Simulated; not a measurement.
Input and output of a self-consistent single point for K4BeAs2 (R-3m, 7 atoms in the cell) (unnamed code).

Level of theory: BLYP, default PAW files made with PBE (plane waves; the unnamed code).

```
CELL_PARAMETERS angstrom
      2.85853     1.65037     8.65504
     -2.85853     1.65037     8.65504
      0.00000    -3.30074     8.65504
ATOMIC_POSITIONS crystal
  Be 0.00000 0.00000 0.00000
  K  0.37615 0.37615 0.37615
  K  0.62385 0.62385 0.62385
  As 0.07985 0.07985 0.07985
  As 0.92015 0.92015 0.92015
  K  0.20833 0.20833 0.20833
  K  0.79167 0.79167 0.79167
```

Reference input (self-consistent single point, DFT, LDA (PW92), plane waves, default PAW files made with PBE): basis.ecutwfc = 420 eV; kpoints.mp_grid.grid = 6 6 6; hamiltonian.xc = lda; hamiltonian.pseudopotentials = {kind: paw} (the program's default PAW files); scf.occupations.method = fermi_dirac; scf.occupations.width = 0.1 eV. This run's input differs from it in these lines:

Input for the unnamed code:
```diff
@@ -19,3 +19,3 @@
 hamiltonian:
-  xc: lda
+  xc: blyp
   pseudopotentials:
```

The program printed (abridged):

```
SCF iter   1: F=—  HF=-16004.277696 eV  |F-HF|=—  |Δ(HF+E_count)|=         —  Δρ=4.49e-3  dr2=8.43e-2  ethr=1.77e-3  ⟨swp⟩=9.0  Hψ=6046  notcnv=0
all-band conjugate gradients solve this SCF's bands
preconditioner: auto → Resta (q_TF=auto, 2.204 Å⁻¹)
SCF iter   2: F=—  HF=-16004.261290 eV  |F-HF|=—  |Δ(HF+E_count)|=   1.64e-2  Δρ=1.69e-3  dr2=1.16e-2  ethr=1.24e-4  ⟨swp⟩=2.1  Hψ=1893  notcnv=0
   [... lines left out ...]
SCF iter   4: F=—  HF=-16004.258893 eV  |F-HF|=—  |Δ(HF+E_count)|=   5.18e-8  Δρ=3.84e-4  dr2=3.13e-4  ethr=1.61e-6  ⟨swp⟩=1.5  Hψ=1327  notcnv=0
SCF iter   5: F=—  HF=-16004.258902 eV  |F-HF|=—  |Δ(HF+E_count)|=   9.25e-6  Δρ=8.66e-5  dr2=2.65e-5  ethr=4.61e-7  ⟨swp⟩=2.0  Hψ=1572  notcnv=0
SCF iter   6: F=—  HF=-16004.258924 eV  |F-HF|=—  |Δ(HF+E_count)|=   2.18e-5  Δρ=1.54e-5  dr2=1.03e-6  ethr=3.89e-8  ⟨swp⟩=2.3  Hψ=2403  notcnv=0
SCF iter   7: F=-16004.258925 eV  HF=-16004.258925 eV  |F-HF|=5.02e-8  |Δ(HF+E_count)|=   5.80e-7  Δρ=4.14e-6  dr2=5.80e-8  ethr=1.47e-10  ⟨swp⟩=6.6  Hψ=6468  notcnv=0
SCF 1 converged in 7 iterations: F = -16004.258925 eV  dr2 = 5.80e-8
Free energy (F): -16004.258925 eV
Internal energy: -16004.257478 eV  (E = F + TS)
E sigma→0 (E₀):  -16004.258201 eV
Entropy (-TS):   -0.001447 eV (-0.207 meV/atom)
Fermi energy:    4.707539 eV
--- Forces (eV/Å), atoms counted from 1 ---
  atom   1  Be     0.00000000    -0.00000000     0.00000000
  atom   2  K      0.00000000     0.00000000     0.03188427
  atom   3  K     -0.00000000    -0.00000000    -0.03188427
  atom   4  As    -0.00000000     0.00000000     0.08477743
  atom   5  As     0.00000000    -0.00000000    -0.08477743
  atom   6  K      0.00000000     0.00000000     0.00748198
  atom   7  K     -0.00000000    -0.00000000    -0.00748198
--- Stress (GPa, compression-positive) ---
        0.676988       0.000000      -0.000000
        0.000000       0.676988       0.000000
       -0.000000       0.000000       0.958688
  P = ⅓ Tr σ = 0.7709 GPa (7.709 kbar)
  The stress holds the Pulay correction. Without it, at fixed plane waves, as pw.x and ABINIT print it: P = 0.7632 GPa
```

The run converged in 7 iterations. Against the reference run the pressure goes from -1.68 to 0.77 GPa, the largest force goes from 0.042 to 0.085 eV/Å and the gap on the mesh goes from 0.690 to 0.931 eV.

The starting cell comes from a database of published, mostly measured structures (it also holds non-ambient and calculated ones), without a prior relaxation at this level. Its lattice was rescaled by a random factor within 2.5 % of one. The unnamed code's pressure includes its estimate of the finite-basis (Pulay) stress.
